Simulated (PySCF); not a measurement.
Gas-phase reaction: 2 B3O3F3 + N2O ⇌ 3 B2O + 2 NO2 + 3 F2

Method: PySCF energies plus ideal-gas RRHO corrections (1 bar). The comparison is the NASA 1993 polynomial table, which mixes measured and estimated data. After a fit of one offset per element over all species, the range-separated, M06-2X, PBE0/def2-QZVP and CCSD(T)/def2-TZVPP enthalpies, where run, lie to one side of the table for B3O3F3 (-22 kJ/mol), B2O (+77 kJ/mol): a fault of the table's entry, another state or a shared error of the levels is possible; this was not checked at source. † marks an energy on the PBE0/def2-TZVP geometry and frequencies; other levels use their own. Open shells (unrestricted): NO2 (multiplicity 2); the rest are closed-shell singlets. For this reaction the table lies outside the span of B3LYP, M06-2X, MP2, PBE0, r2SCAN, ωB97M-V, ωB97X-V in their largest bases here; which side is off was not settled. Strong static correlation: B2O. The table's entry may be an old estimate for B3O3F3, B2O (not checked at source).

M06-2X/def2-TZVP† gives ΔH°(298 K) = 5438.3 kJ.

Question: What does PBE0/def2-TZVP give, and where does the table lie?

Answer: PBE0/def2-TZVP: 5294.1 kJ. Table: 5005.8 kJ.
